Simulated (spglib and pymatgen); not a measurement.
Space group P2₁/c (No. 14); a = 7.811 Å, b = 5.579 Å, c = 11.304 Å, α = 90.00°, β = 90.25°, γ = 90.00°

```
atom  site  symmetry       x       y       z
----  ----  --------  ------  ------  ------
Eu      4e         1  0.2504  0.4590  0.0412
Nb      4e         1  0.0095  0.9716  0.1436
Nb      4e         1  0.4796  0.4626  0.3574
O       4e         1  0.9631  0.2264  0.0258
O       4e         1  0.5377  0.2260  0.0261
O       4e         1  0.0542  0.6288  0.2102
O       4e         1  0.5525  0.1290  0.2909
O       4e         1  0.2524  0.0416  0.1463
O       4e         1  0.2470  0.3517  0.3737
```

### Question
Do the factor-group analysis of the Γ-point phonons.

### Answer
Point group 2/m, 36 atoms in the primitive cell, 108 modes. Γ = 27Ag + 27Bg + 27Au + 27Bu. Acoustic: Au + 2Bu. IR active: 26Au + 25Bu. Raman active: 27Ag + 27Bg. Silent: none. (Labels as in phonopy's character tables, standard setting.)

The structure is the DFT-relaxed one (GGA, GGA+U or r2SCAN) of Materials Project entry mp-1201130. Analysis: spglib and pymatgen, 0.01 Å.
